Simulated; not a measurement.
# CeSnO3 in P4bm, a phase reached by a soft mode: following an unstable mode, part 3 of 3

Wanted: the energy along a soft mode of CeSnO3 in P4bm, a phase reached by a soft mode and the structure at the end.

DFT PBEsol, scalar-relativistic, plane waves, PAW; PAW set soft_1.

So far. Step 5 (Energy along the mode, all amplitudes (two of the runs …): The lowest of the steps tried is at 0.45 Å, 5.31 meV/atom below the parent; the bottom of the well need not coincide with a step. Step 7 (The new phase in its own primitive cell): The largest force component left is 0.20 meV/Å and the pressure is 0.000 GPa, within the tolerances set. The cell now holds 16.37 Å³/atom.

The structure was built from a prototype and need not be the compound's stable phase.

## Step 8: Modes of the new phase

A relaxed structure may still be a saddle point, so its zone-centre modes are computed. The response to a homogeneous field gives the Born charges and the dielectric tensor.

File input.yaml:

```yaml
crystal:
  lattice:
    - [4.3466540595, -4.2811501087, -0.0013603088]
    - [4.3466540595, 4.2811501087, -0.0013603088]
    - [-0.2342513287, 0.0, 4.3981962613]
  atoms:
    - { symbol: Sn, position: [0.9376816057, 0.9376816057, 0.0223023488] }
    - { symbol: Sn, position: [0.4717827789, 0.4717827789, 0.9049077177] }
    - { symbol: Ce, position: [0.4958116254, 0.9931891533, 0.5156970079] }
    - { symbol: Ce, position: [0.9931891533, 0.4958116254, 0.5156970079] }
    - { symbol: O, position: [0.8378989674, 0.8378989674, 0.546066394] }
    - { symbol: O, position: [0.2464144036, 0.2464144036, 0.6458467312] }
    - { symbol: O, position: [0.6919048802, 0.315256218, 0.5900588132] }
    - { symbol: O, position: [0.315256218, 0.6919048802, 0.5900588132] }
    - { symbol: O, position: [0.5866944697, 0.9749598152, 0.0261182305] }
    - { symbol: O, position: [0.9749598152, 0.5866944697, 0.0261182305] }
kpoints:
  mp_grid: { grid: [6, 6, 6] }
hamiltonian:
  xc: pbesol
  pseudopotentials: { kind: paw, paw: { folder: soft_1 }, xc_functional: pbe }
scf:
  occupations: { method: fixed }
output:
  eigenvalues: true
phonons:
  method: dfpt
  dielectric: true
  rigid_motions: translations
```

Command:

```bash
> dft run input.yaml --threads 8 --pin off --max-ram 16384MiB --backend cpu --events-out ev --progress --plain --runs-dir out
```

Numbers of over 12 decimals in the logs are rounded to 6 here.

Log:

```text
[...]
Crystal: 10 atoms, lattice volume = 163.687 Å³
Basis set: ecut = 420 eV, 3211 PW (Γ), exchange–correlation on 90×90×60 points (8 copies of the dense FFT grid, shifted against one another)
Bands: 54, of which v1, the nominal top of the filled ones, is band 44 counted from 1 (43 counted from 0)
Symmetry: 2 space group operations
k-points: 112 of 216 (irreducible under 1 space group operation, time reversal used)
[...]
SCF iter   1: F=—  HF=-28246.721239 eV  |F-HF|=—  |Δ(HF+E_count)|=         —  Δρ=1.30e-1  dr2=4.66e1  ethr=3.10e-3  ⟨swp⟩=3.0  Hψ=20915  notcnv=0  defer=227
[...]
SCF iter  19: F=-28243.762991 eV  HF=-28243.762991 eV  |F-HF|=7.28e-12  |Δ(HF+E_count)|=  1.82e-11  Δρ=1.29e-7  dr2=3.03e-11  ethr=1.00e-12  ⟨swp⟩=18.1  Hψ=43570  notcnv=0
SCF 1 converged in 19 iterations: F = -28243.762991 eV  dr2 = 3.03e-11
[...]
NSCF: frozen V_eff on 3 k-points
[...]
Bands: 45, of which v1, the nominal top of the filled ones, is band 44 counted from 1 (43 counted from 0)
k-points: 63 of 216 (time reversal used)
[...]
Eigensolver: Dense (63 Hₖ)
SCF iter   1: F=—  HF=-28243.594505 eV  |F-HF|=—  |Δ(HF+E_count)|=         —  Δρ=5.25e-4  dr2=1.33e-4  ethr=1.00e-1
[...]
SCF iter   7: F=-28243.594606 eV  HF=-28243.594606 eV  |F-HF|=6.64e-9  |Δ(HF+E_count)|=   3.27e-8  Δρ=3.08e-6  dr2=1.61e-8  ethr=4.37e-10
SCF 1 converged in 7 iterations: F = -28243.594606 eV  dr2 = 1.61e-8
[...]
SCF converged after 19 iterations
Free energy (F): -28243.762991 eV
[...]
Internal energy: -28243.762991 eV  (E = F + TS)
E sigma→0 (E₀):  -28243.762991 eV
Fermi energy:    8.796260 eV
[...]
--- Band table (eV; the first three rows and the last of 112) ---
  k-point 0: bands = [... 40 lower, 7.4097, 7.6764, 7.7063, 8.3314, 9.8365, 9.8438, 9.9502, 9.9751, ... 6 higher]
  k-point 1: bands = [... 40 lower, 7.3351, 7.5008, 7.7411, 8.2636, 9.8457, 9.8634, 9.9528, 9.9746, ... 6 higher]
  k-point 2: bands = [... 40 lower, 7.2639, 7.3908, 8.0760, 8.3840, 9.8496, 9.8954, 9.9661, 9.9731, ... 6 higher]
  k-point 111: bands = [... 40 lower, 7.3599, 7.6387, 8.4688, 8.6958, 9.8522, 9.8884, 9.9482, 9.9691, ... 6 higher]
[...]
ASR residual: 1.758e-4 → 0.000e0 eV/Å²; symmetrization residual: 4.565e-6 eV/Å²
[...]
ε∞ (high-frequency dielectric tensor):
        7.552699    -0.000000     0.074015
       -0.000000     7.616875     0.000000
        0.074015     0.000000     7.405415
  ε⁰ (static dielectric tensor: ions relaxed, cell fixed):
       28.235723     0.000000    -1.148455
        0.000000    32.403283     0.000000
       -1.148455     0.000000    33.673161
  ε⁰ − ε∞ (ionic part):
       20.683024     0.000000    -1.222470
        0.000000    24.786409     0.000000
       -1.222470     0.000000    26.267746
[...]
Born effective charges Z* (e; rows j = field, columns β = displacement):
    site 0:
         2.44321   -0.00000   -0.33419
        -0.00000    2.81065    0.00000
        -0.15523    0.00000    3.42207
    site 1:
         2.45459   -0.00000    0.21899
         0.00000    3.39115    0.00000
         0.44463    0.00000    2.61709
    site 2:
         6.09718    0.73585   -0.13963
         0.22552    6.24217    0.37442
        -0.20842    0.04657    5.88915
    site 3:
         6.09718   -0.73585   -0.13963
        -0.22552    6.24217   -0.37442
        -0.20842   -0.04657    5.88915
    site 4:
        -1.53853   -0.00000   -0.11155
        -0.00000   -4.04899   -0.00000
        -0.26437   -0.00000   -3.07553
    site 5:
        -2.41549   -0.00000   -0.65674
        -0.00000   -5.18183   -0.00000
        -0.23793   -0.00000   -1.70319
    site 6:
        -4.65068    0.29660    0.34538
         0.15905   -2.29519   -0.70486
         0.13761   -0.48326   -1.90754
    site 7:
        -4.65068   -0.29660    0.34538
        -0.15905   -2.29519    0.70486
         0.13761    0.48326   -1.90754
    site 8:
        -1.91840    0.37845    0.23599
         0.72252   -2.43248    0.06234
         0.17726   -0.03234   -4.61184
    site 9:
        -1.91840   -0.37845    0.23599
        -0.72252   -2.43248   -0.06234
         0.17726    0.03234   -4.61184
  Z* charge neutrality: 1.426e-2 e pre-enforcement
[...]
optical modes at Γ without the LO–TO term, one row a degenerate level:
      ω (cm⁻¹)  modes    IR ((D/Å)²/amu)
         64.30      1             0.4364
[...]
optical modes at Γ + LO–TO along q̂ = [1.0000, 0.0000, 0.0000]:
      ω (cm⁻¹)  modes    IR ((D/Å)²/amu)
[...]
optical modes at Γ + LO–TO along q̂ = [0.0000, 1.0000, 0.0000]:
      ω (cm⁻¹)  modes    IR ((D/Å)²/amu)
[...]
optical modes at Γ + LO–TO along q̂ = [0.0000, 0.0000, 1.0000]:
      ω (cm⁻¹)  modes    IR ((D/Å)²/amu)
[...]
298.31      1            26.2688
        298.97      1             5.7433
        323.53      1            58.9709
        343.25      1            22.2855
        348.48      1             0.1941
        366.83      1            14.7219
        377.07      1             0.5652
        402.04      1             5.0853
        402.10      1             8.7028
        446.87      1            12.4536
        538.88      1            93.7975
        604.10      1             0.1237
```

Run time: 7 min. Hardware: 8 threads of Intel Xeon 6975P-C (Granite Rapids), shared host; peak memory 4.7 GiB; 48 min of CPU time.

Numbers from this step:

| Property | Result |
| --- | --- |
| sum-rule residual before enforcement | 1.76e-4 eV/Å² |
| miss of the charge sum rule | 0.01426 e |
| estimated error of the dielectric tensor | 0.03643 |
| estimated error of the Born charges | 0.02835 e |
| point group | m |
| highest optical mode at the zone centre (no LO-TO term) | 604.1 cm⁻¹ |
| lowest optical zone-centre mode | 64.3 cm⁻¹ |
| mean high-frequency dielectric constant | 7.525 |
| largest Born charge (third of the trace) | 6.076 e |
| mean static dielectric constant | 31.44 |
| top of the zone-centre spectrum with the field | 604.7 cm⁻¹ |

Without the LO-TO term. Patterns of degenerate modes are one choice out of their space. The modes at Γ (shares of kinetic energy by element, %):

| mode | frequency (cm⁻¹) | symmetry | Sn % | Ce % | O % |
| --- | --- | --- | --- | --- | --- |
| 1 | 0.0 | acoustic | 39 | 46 | 16 |
| 2 | 0.0 | acoustic | 39 | 46 | 16 |
| 3 | 0.0 | acoustic | 39 | 46 | 16 |
| 4 | 64.3 | A'' | 67 | 24 | 8 |
| 5 | 68.8 | A' | 81 | 11 | 8 |
| 6 | 89.8 | A' | 85 | 7 | 8 |
| 7 | 100.2 | A'' | 11 | 75 | 14 |
| 8 | 114.5 | A'' | 22 | 24 | 54 |
| 9 | 127.3 | A' | 50 | 44 | 6 |
| 10 | 151.0 | A'' | 24 | 48 | 28 |
| 11 | 151.8 | A' | 48 | 47 | 5 |
| 12 | 157.3 | A' | 4 | 19 | 77 |
| 13 | 186.1 | A' | 5 | 4 | 91 |
| 14 | 194.9 | A'' | 5 | 41 | 54 |
| 15 | 207.5 | A' | 14 | 10 | 76 |
| 16 | 225.7 | A'' | 13 | 28 | 59 |
| 17 | 232.4 | A' | 8 | 47 | 45 |
| 18 | 256.4 | A' | 4 | 7 | 89 |
| 19 | 280.1 | A' | 5 | 4 | 90 |
| 20 | 298.3 | A'' | 9 | 6 | 85 |
| 21 | 302.5 | A' | 8 | 3 | 89 |
| 22 | 323.5 | A'' | 2 | 4 | 94 |
| 23 | 344.1 | A' | 2 | 1 | 97 |
| 24 | 348.5 | A'' | 7 | 0 | 92 |
| 25 | 377.1 | A'' | 0 | 2 | 97 |
| 26 | 389.5 | A' | 5 | 1 | 95 |
| 27 | 402.1 | A'' | 0 | 1 | 99 |
| 28 | 429.4 | A' | 1 | 1 | 98 |
| 29 | 448.6 | A' | 2 | 1 | 97 |
| 30 | 604.1 | A'' | 0 | 0 | 99 |

Displacements in mode 4 (64.3 cm⁻¹), the largest set to 1:
```
Sn1  0.00 -0.73  0.00
Sn2  0.00  1.00  0.00
Ce3  0.42 -0.07  0.24
Ce4 -0.42 -0.07 -0.24
O5   0.00 -0.32  0.00
O6   0.00  0.13  0.00
O7  -0.10  0.40  0.22
O8   0.10  0.40 -0.22
O9  -0.05 -0.64  0.13
O10  0.05 -0.64 -0.13
```

Displacements in mode 16 (225.7 cm⁻¹), the largest set to 1:
```
Sn1  0.00  0.20  0.00
Sn2  0.00 -0.28  0.00
Ce3  0.32  0.06  0.03
Ce4 -0.32  0.06 -0.03
O5   0.00 -0.17  0.00
O6   0.00  0.20  0.00
O7  -0.29  0.39 -1.00
O8   0.29  0.39  1.00
O9  -0.59 -0.60 -0.11
O10  0.59 -0.60  0.11
```

Optical modes at the zone centre, without and with the macroscopic field of the longitudinal modes; each column is sorted by frequency, so a row need not hold one and the same mode. Modes with and without the field, by row:

| rank among optical modes | no field (cm⁻¹) | q along (1, 0, 0) (cm⁻¹) | q along (0, 1, 0) (cm⁻¹) | q along (0, 0, 1) (cm⁻¹) |
| --- | --- | --- | --- | --- |
| 1 | 64.3 | 64.3 | 65.5 | 64.3 |
| 2 | 68.8 | 70.3 | 68.8 | 70 |
| 3 | 89.8 | 91 | 89.8 | 95.1 |
| 4 | 100.2 | 100.2 | 100.9 | 100.2 |
| 5 | 114.5 | 114.5 | 120.9 | 114.5 |
| 6 | 127.3 | 127.4 | 127.3 | 127.5 |
| 7 | 151 | 151 | 151.8 | 151 |
| 8 | 151.8 | 153.6 | 157.3 | 151.9 |
| 9 | 157.3 | 160.1 | 163.4 | 159 |
| 10 | 186.1 | 190.3 | 186.1 | 188.6 |
| 11 | 194.9 | 194.9 | 204 | 194.9 |
| 12 | 207.5 | 223.4 | 207.5 | 225.7 |
| 13 | 225.7 | 225.7 | 226.5 | 228.4 |
| 14 | 232.4 | 234.7 | 232.4 | 236.2 |
| 15 | 256.4 | 260.2 | 256.4 | 265.4 |
| 16 | 280.1 | 298.3 | 280.1 | 298.3 |
| 17 | 298.3 | 300.7 | 302.5 | 299 |
| 18 | 302.5 | 313.5 | 305.9 | 323.5 |
| 19 | 323.5 | 323.5 | 344.1 | 343.2 |
| 20 | 344.1 | 348.5 | 348.4 | 348.5 |
| 21 | 348.5 | 377.1 | 376.5 | 366.8 |
| 22 | 377.1 | 389 | 389.5 | 377.1 |
| 23 | 389.5 | 402.1 | 393 | 402 |
| 24 | 402.1 | 409.5 | 429.4 | 402.1 |
| 25 | 429.4 | 431.4 | 448.6 | 446.9 |
| 26 | 448.6 | 541.7 | 541.2 | 538.9 |
| 27 | 604.1 | 604.1 | 604.7 | 604.1 |

Born charge (rows field, columns displacement) (e), principal values of the symmetric part by kind of site:

```csv
atom,atoms with these values,low,middle,high,mean
Sn1,1,2.39,2.81,3.48,2.89
Sn2,1,2.19,2.88,3.39,2.82
Ce3,2,5.50,6.07,6.66,6.08
O5,1,-4.05,-3.10,-1.52,-2.89
O6,1,-5.18,-2.63,-1.49,-3.10
O7,2,-4.71,-2.67,-1.48,-2.95
O9,2,-4.63,-2.78,-1.56,-2.99
```

In full for Sn2:

```
2.45 0.00 0.22
0.00 3.39 0.00
0.44 0.00 2.62
```

High-frequency dielectric tensor:

```
7.55 0.00 0.07
0.00 7.62 0.00
0.07 0.00 7.41
```

Static dielectric tensor (ions relaxed, fixed cell):

```
28.24  0.00 -1.15
 0.00 32.40  0.00
-1.15  0.00 33.67
```

Transverse modes. Infrared lines, with heights relative to the strongest:

```
position (cm⁻¹)  relative intensity
             64                 0.7
             69                 1.7
             90                 4.8
            100                 0.8
            114                 7.0
            127                 0.3
            151                  13
            152                 4.3
            157                 6.2
            186                  18
            195                  10
            208                  72
            226                 1.0
            232                 4.4
            256                  31
            280                  84
            298                  45
            302                  12
            324                 100
            344                  46
            348                 0.3
            377                 1.0
            390                 8.5
            402                  15
            429                  29
            449                  29
            604                 0.2
```

Before it was imposed, the acoustic sum rule was missed by 1.8e-4 eV/Å² and the charge sum rule by 0.014 e. Small misses are needed for a sound result but don't prove that mesh and cutoff are converged. The lowest optical mode is real, 64.3 cm⁻¹.

## Step 9: Outcome

| Quantity | Value |
| --- | --- |
| unstable mode of the parent | q = (0, 0, 0), 68i cm⁻¹ |
| depth at the lowest point sampled | 5.31 meV/atom |
| largest atomic shift at that point | 0.45 Å |
| space group reached (within 0.01 Å) | Cm |
| energy gained over the parent (first relaxation, on the mesh of the frozen mode) | 60.6 meV/atom |
| volume per atom, phase reached | 16.4 Å³ |
| gap on the k-mesh, phase reached | 1.03 eV |
| lowest optical zone-centre mode, phase reached | 64.3 cm⁻¹ |
| highest optical mode at the zone centre (no LO-TO term), phase reached | 604 cm⁻¹ |

Along this mode the structure falls into Cm, 60.6 meV/atom below the parent. At the parent's cell the well is 5.308 meV/atom deep on the steps tried, with its lowest point at a shift of 0.45 Å. Relaxing atoms and cell changes the gain by +55.27 meV/atom against the lowest step (energies at zero smearing). Most of the total comes from this relaxation. The new phase has no imaginary mode at the zone centre of its cell; other wavevectors were not checked. Of the 2 patterns followed to their end from this parent, this one reaches the lowest energy. Each path keeps the symmetry of its pattern, so a lower phase may lie along a pattern not tried. The 4f shell is treated without a U, so valence and screening may be off. Spin-orbit coupling is left out, which can matter for the heavy elements here. The PAW files were made for PBE and serve the other functionals too. The starting cell was built on a prototype and not taken from a measurement, so the phase need not exist.

[Logs are printed without paths, hosts, clocks, repeated set-up lines and the standing remarks that a program may print on its own settings, such as how far it seeks lower states.]

[Hosts, paths, dates, database ids (printed as entryN), source tags and the programs' standing remarks are cut or masked in the printed files.]
